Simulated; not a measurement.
# Structural relaxation of random alloy of the hcp Co-W line, x = 0.0625 (64 atoms)

How does random alloy of the hcp Co-W line, x = 0.0625 (64 atoms) relax, and what do bonds and levels look like afterwards?

Calculated with an electronic-structure code; Kohn-Sham DFT, PBE, PAW (set soft_2), plane waves.

Report form: the programs' logs are mostly left out.

## (1) Set-up

The cell holds 64 atoms: 4 W and 60 Co. Cell: a = 10.033 Å, b = 10.033 Å, c = 8.170 Å, α = 90.0°, β = 90.0°, γ = 120.0°. It derives from Co (hcp Co-W) and W, repeated 4×4×2. Hcp Co-W: 64 atoms, 4 of 64 Co sites given to W at random, cell and internal coordinates interpolated linearly between the end members (Vegard's rule); not relaxed, displaced by a Gaussian of 0.02 Å. Lattice constants are starting values near those of PBE.

Limits known from the start: The host structure and its lattice constant were typed by rule, without a check against the phase diagram. The levels lack spin–orbit coupling, which is large for the heavy elements here.

## (2) Single point at the start

A single point comes first, to see the forces before anything moves.

input.yaml reads:

```yaml
crystal:
  lattice:
    - [10.03308, 0.0, 0.0]
    - [-5.01654, 8.6889, 0.0]
    - [0.0, 0.0, 8.16962]
  atoms:
    - { symbol: W, position: [0.00253, 0.99859, 0.99871] }
    - { symbol: Co, position: [0.08219, 0.16866, 0.24437], spin: 1.7 }
    - { symbol: Co, position: [0.0026, 0.99825, 0.50078], spin: 1.7 }
    - { symbol: Co, position: [0.08452, 0.17003, 0.74496], spin: 1.7 }
    - { symbol: Co, position: [0.99892, 0.24912, 0.00278], spin: 1.7 }
    - { symbol: Co, position: [0.08094, 0.41627, 0.24785], spin: 1.7 }
    - { symbol: Co, position: [0.00075, 0.25134, 0.49731], spin: 1.7 }
    - { symbol: Co, position: [0.08665, 0.41874, 0.75123], spin: 1.7 }
[... 52 atom lines left out ...]
    - { symbol: Co, position: [0.74782, 0.75072, 0.00123], spin: 1.7 }
    - { symbol: Co, position: [0.83578, 0.91641, 0.24849], spin: 1.7 }
    - { symbol: Co, position: [0.7514, 0.75055, 0.50069], spin: 1.7 }
    - { symbol: Co, position: [0.83452, 0.91934, 0.7509], spin: 1.7 }
magnetization:
  spin_polarized: true
kpoints:
  mp_grid: { grid: [2, 2, 2] }
hamiltonian:
  xc: pbe
scf:
  occupations: { method: fermi_dirac, width: 0.1 }
  lower_state_search: "off"
output:
  forces: true
```

The run is started by

```bash
$ dft run input.yaml --threads 6 --pin off --max-ram 76800MiB --backend cuda --events-out ev --progress --plain --runs-dir out
```

The job ended after 11 s (1 × NVIDIA H100 80GB HBM3 with 6 threads of AMD EPYC 7R13 (Zen 3), shared host; peak memory 1.6 GiB).

That memory is the host's; the program planned up to 21.8 GiB on the GPU.

The run gave:

* free energy: -349106.6957 eV
* free energy per atom: -5454.7921 eV/atom
* SCF cycles: 35
* r.m.s. force component: 0.3653 eV/Å
* longest force: 1.725 eV/Å
* Fermi energy: 19.08 eV
* total moment: 83.44 μB
* absolute moment: 95.69 μB

The r.m.s. force component of 0.37 eV/Å sets the starting point.

Length of the force by element:

| element | coordination | atoms | mean length of the force (eV/Å) | spread | least | most |
| --- | --- | --- | --- | --- | --- | --- |
| Co | all | 60 | 0.500 | 0.266 | 0.0434 | 1.24 |
| W | all | 4 | 1.11 | 0.597 | 0.503 | 1.73 |

## (3) Cell and atoms relaxed

Cell and atoms are freed together, to release stress as well as forces.

Changes to input.yaml since step 2:

```diff
@@ -18 +18,5 @@
   forces: true
+relax:
+  f_tol: 0.04
+  max_steps: 150
+  cell: {}
```

It took 39 s on 1 × NVIDIA H100 80GB HBM3 with 6 threads; peak memory 1.7 GiB.

That memory is the host's; the program planned up to 21.8 GiB on the GPU.

The program notes that the band table was not solved further than the SCF left it.

Relaxation path:

| step | energy less that of the first step (eV) | largest force component (eV/Å) | pressure (GPa) | volume (Å³) |
| --- | --- | --- | --- | --- |
| 1 | 0.0000 | 1.5031 | 0.76 | 712.20 |
| 2 | -0.6748 | 0.6280 | -0.26 | 713.18 |
| 3 | -0.9635 | 0.0656 | 1.89 | 704.80 |
| 4 | -0.9963 | 0.0173 | -0.04 | 710.97 |
| 5 | -0.9966 | 0.0014 | 0.01 | 710.83 |
| 6* | -0.9947 | 0.0014 | 0.00 | 710.83 |

Relaxation steps marked * repeat the geometry before them on a plane-wave basis chosen anew for their cell, so energy and pressure can jump there.

| cell as run | before | after | change |
| --- | --- | --- | --- |
| a (Å) | 10.033 | 10.063 | +0.3 % |
| b (Å) | 10.033 | 10.061 | +0.3 % |
| c (Å) | 8.170 | 8.111 | -0.7 % |
| α (°) | 90.00 | 90.16 | +0.2 % |
| β (°) | 90.00 | 90.05 | +0.1 % |
| γ (°) | 120.00 | 120.05 | +0.0 % |
| volume (Å³/atom) | 11.13 | 11.11 | -0.2 % |

The atoms that moved most (Å, as changes of fractional coordinates times the final cell):

| atom | dx | dy | dz | length |
| --- | --- | --- | --- | --- |
| W22 | 0.006 | 0.051 | -0.098 | 0.110 |
| W23 | -0.009 | -0.081 | 0.063 | 0.103 |
| Co41 | 0.052 | 0.043 | -0.074 | 0.101 |
| Co42 | -0.010 | 0.088 | -0.030 | 0.094 |
| Co16 | 0.048 | -0.014 | -0.076 | 0.091 |
| Co24 | 0.031 | 0.071 | 0.041 | 0.088 |
| Co4 | -0.055 | -0.020 | 0.062 | 0.086 |
| Co26 | 0.037 | 0.050 | -0.053 | 0.082 |

The relaxation changed the energy by -15.5 meV/atom, and atoms moved by 0.053 Å r.m.s., 0.11 Å at most.

## (4) Distances and neighbours after relaxation

Bonds before and after, by the cutoffs listed below:

| pair | bonds before | bonds after | mean before (Å) | mean after (Å) | spread before (Å) | spread after (Å) |
| --- | --- | --- | --- | --- | --- | --- |
| Co-Co | 337 | 337 | 2.506 | 2.500 | 0.026 | 0.031 |
| Co-W | 46 | 46 | 2.506 | 2.534 | 0.032 | 0.036 |
| W-W | 1 | 1 | 2.529 | 2.730 | 0.000 | 0.000 |

Density 9.98 g/cm³, 11.11 Å³ an atom.

g(r), total and by pair (bins of 0.2 Å):

| r (Å) | total | Co-Co | Co-W | W-W |
| --- | --- | --- | --- | --- |
| 2.40 | 4.42 | 4.86 | 1.34 | 0.00 |
| 2.60 | 4.02 | 3.62 | 7.10 | 0.00 |
| 2.80 | 0.02 | 0.00 | 0.00 | 4.76 |
| 3.00 | 0.00 | 0.00 | 0.00 | 0.00 |
| 3.20 | 0.00 | 0.00 | 0.00 | 0.00 |
| 3.40 | 0.21 | 0.16 | 0.59 | 0.00 |
| 3.60 | 1.91 | 1.95 | 1.68 | 0.00 |
| 3.80 | 0.00 | 0.00 | 0.00 | 0.00 |
| 4.00 | 0.46 | 0.46 | 0.44 | 0.00 |
| 4.20 | 0.44 | 0.42 | 0.59 | 0.00 |
| 4.40 | 3.85 | 3.87 | 3.72 | 3.78 |
| 4.60 | 0.06 | 0.01 | 0.44 | 1.62 |
| 4.80 | 2.25 | 2.32 | 1.70 | 1.52 |
| 5.00 | 1.03 | 1.01 | 1.12 | 2.80 |
| 5.20 | 0.04 | 0.05 | 0.00 | 0.00 |
| 5.40 | 0.00 | 0.00 | 0.00 | 0.00 |
| 5.60 | 1.67 | 1.67 | 1.75 | 0.00 |
| 5.80 | 0.10 | 0.07 | 0.34 | 0.00 |
| 6.00 | 1.45 | 1.47 | 1.25 | 2.96 |
| 6.20 | 1.28 | 1.30 | 1.14 | 0.00 |
| 6.40 | 1.14 | 1.13 | 1.23 | 0.00 |
| 6.60 | 2.44 | 2.41 | 2.69 | 0.82 |
| 6.80 | 0.73 | 0.74 | 0.69 | 0.78 |
| 7.00 | 0.01 | 0.00 | 0.07 | 0.70 |
| 7.20 | 1.00 | 1.02 | 0.87 | 0.00 |
| 7.40 | 0.14 | 0.12 | 0.30 | 0.66 |
| 7.60 | 0.82 | 0.82 | 0.87 | 0.00 |
| 7.80 | 1.78 | 1.79 | 1.71 | 2.33 |

Bonds by pair of elements; cutoffs follow the first minimum of g(r), held within bounds set by covalent radii, and pairs that aren't listed don't count as bonded:

| pair A-B | cutoff (Å) | bonds | mean length (Å) | spread (Å) | shortest (Å) | B about A | A about B |
| --- | --- | --- | --- | --- | --- | --- | --- |
| Co-Co | 2.98 | 337 | 2.5 | 0.031 | 2.44 | 11.2 | 11.2 |
| Co-W | 2.98 | 46 | 2.53 | 0.036 | 2.45 | 0.767 | 11.5 |
| W-W | 3.05 | 1 | 2.73 | 0 | 2.73 | 0.5 | 0.5 |

How many atoms have how many bonded neighbours:

| element | mean | 12 |
| --- | --- | --- |
| Co | 12 | 60 |
| W | 12 | 4 |

By these cutoffs all Co atoms have 12 and all W atoms have 12 bonded neighbours.

## (5) Single point at the relaxed geometry

The electronic structure is read at the final geometry, in a run of its own.

input.yaml reads:

```yaml
crystal:
  lattice:
    - [10.0629, -0.0035, -0.00399]
    - [-5.03448, 8.71035, -0.01406]
    - [-0.00325, -0.0151, 8.11139]
  atoms:
    - { symbol: W, position: [0.00012, 0.9991, 0.00164] }
    - { symbol: Co, position: [0.08078, 0.16812, 0.25282], spin: 1.7 }
    - { symbol: Co, position: [0.99482, 0.99476, 0.50095], spin: 1.7 }
    - { symbol: Co, position: [0.07787, 0.16771, 0.75261], spin: 1.7 }
    [... 54 atom lines left out ...]
    - { symbol: Co, position: [0.75056, 0.50014, 0.50009], spin: 1.7 }
    - { symbol: Co, position: [0.83301, 0.66735, 0.75131], spin: 1.7 }
    - { symbol: Co, position: [0.74777, 0.74744, 0.99958], spin: 1.7 }
    - { symbol: Co, position: [0.83067, 0.91648, 0.25414], spin: 1.7 }
    - { symbol: Co, position: [0.74956, 0.74786, 0.49989], spin: 1.7 }
    - { symbol: Co, position: [0.82922, 0.9145, 0.74728], spin: 1.7 }
magnetization:
  spin_polarized: true
kpoints:
  mp_grid: { grid: [2, 2, 2] }
hamiltonian:
  xc: pbe
scf:
  occupations: { method: fermi_dirac, width: 0.1 }
  lower_state_search: "off"
output:
  forces: true
  stress: true
  populations: true
  dos:
    method: { smearing: { sigma: 0.08 } }
    de: 0.05
    projected: { site_lists: { Co: [Co], W: [W] } }
  eigenvalues: true
  write_density: true
  write_potential: true
  volumetric_format: npy
```

Run time: 14 s. Hardware: 1 × NVIDIA H100 80GB HBM3 with 6 threads; peak memory 2.2 GiB; 47 s of CPU time.

That memory is the host's; the program planned up to 24.4 GiB on the GPU.

Read from the output:

```yaml
free_energy: -349107.6904 eV
free_energy_per_atom: -5454.8077 eV/atom
scf_cycles: 36
pressure: 0.004638 GPa
r_m_s_force_component: 0.00057 eV/Å
longest_force: 0.00196 eV/Å
fermi_energy: 19.13 eV
levels_partly_filled_by_over_2_per_cent: 372
total_moment: 82.98 μB
absolute_moment: 95.54 μB
spilling_of_the_projection: 0.01243
```

Magnetic moments by element:

| element | coordination | atoms | mean moment (μB) | spread | least | most |
| --- | --- | --- | --- | --- | --- | --- |
| Co | all | 60 | 1.48 | 0.192 | 0.907 | 1.73 |
| W | all | 4 | -0.326 | 0.0511 | -0.382 | -0.269 |

States in the cell by windows of 1 eV, zero at the Fermi level; the larger projections on atomic orbitals stand beside the total:

| from (eV) | to (eV) | total up | total down | Co d | Co s | W d |
| --- | --- | --- | --- | --- | --- | --- |
| -10 | -9 | 0.1 | 0.1 | 0.0 | 0.2 | 0.0 |
| -9 | -8 | 1.3 | 1.5 | 0.0 | 2.4 | 0.0 |
| -8 | -7 | 3.0 | 2.8 | 0.1 | 5.0 | 0.0 |
| -7 | -6 | 4.5 | 4.5 | 0.6 | 7.4 | 0.2 |
| -6 | -5 | 15.6 | 9.2 | 8.4 | 13.0 | 2.2 |
| -5 | -4 | 42.4 | 18.1 | 42.8 | 10.5 | 5.6 |
| -4 | -3 | 54.2 | 32.8 | 73.8 | 6.2 | 4.2 |
| -3 | -2 | 84.9 | 49.2 | 122.3 | 4.1 | 3.1 |
| -2 | -1 | 62.6 | 58.3 | 111.9 | 2.7 | 2.5 |
| -1 | 0 | 55.2 | 64.8 | 111.5 | 3.3 | 2.0 |
| 0 | 1 | 14.6 | 60.4 | 65.3 | 3.2 | 4.1 |
| 1 | 2 | 13.1 | 39.0 | 37.5 | 5.0 | 6.3 |
| 2 | 3 | 9.0 | 14.2 | 9.1 | 5.3 | 4.2 |
| 3 | 4 | 7.6 | 8.6 | 4.0 | 4.8 | 2.0 |
| 4 | 5 | 7.8 | 8.4 | 2.7 | 3.8 | 1.0 |

The stored curve holds about 565 of the 1076 electrons; the rest, give or take the few that broadening carries across the Fermi level, lie in deeper levels below its range.

The levels nearest the highest filled one (over half full), pooled over k-points and spins:

| level less the highest filled one (eV) | occupation |
| --- | --- |
| -0.0123 | 0.532 |
| -0.012 | 0.532 |
| -0.0067 | 0.518 |
| -0.0039 | 0.511 |
| -5.0e-4 | 0.503 |
| 0 | 0.502 |
| 0.0015 | 0.498 |
| 0.0016 | 0.497 |
| 0.0017 | 0.497 |
| 0.0023 | 0.496 |
| 0.0029 | 0.494 |
| 0.0056 | 0.487 |

Spin density in the ab plane at fractional z = 0.000, with atoms of W and Co within 0.2 Å of it.

Ten even steps from '_' (-0.1 e/Å³) to '@' (5.3 e/Å³), each cell a mean:
```
____________====________..====..______..==--____________
________________________________________________________
________________________________________________________
________________________________________________________
....__________::..__________::..__________....__________
%%::________==@@--________==@@--________==%%::________--
==________..====..______..====..______..====________..==
________________________________________________________
________________________________________________________
________________________________________________________
::..__________::..__________..::__________::..__________
@@--________==##::________--%%--________==@@--________==
==________..==::__________--==..______..====________..++
______________________________________________________..
________________________________________________________
________________________________________________________
::..__________....__________::..__________::..__________
@@::________--**::________==@@--________==@@--________==
::__________----________..====..______..====________..--
________________________________________________________
________________________________________________________
________________________________________________________
______________....__________::..__________....__________
____________--%%--________==@@--________==%%::__________
```
Columns run along a (10.1 Å), rows up along b (10.1 Å). Atoms in or near the plane, at fractional coordinates: W at (0.00, 0.00), Co at (0.00, 0.26), Co at (0.00, 0.50), Co at (0.00, 0.75), Co at (0.25, 0.00), Co at (0.25, 0.25), Co at (0.25, 0.50), Co at (0.25, 0.75), Co at (0.50, 0.00), Co at (0.50, 0.25), Co at (0.51, 0.50), Co at (0.50, 0.75), Co at (0.75, 0.00), Co at (0.75, 0.25) and more.

(Part 1 of 2 ends here.)

[Logs are printed without paths, hosts, clocks, repeated set-up lines and the standing remarks that a program may print on its own settings, such as how far it seeks lower states.]

[Hosts, paths, dates, database ids (printed as entryN), source tags and the programs' standing remarks are cut or masked in the printed files.]
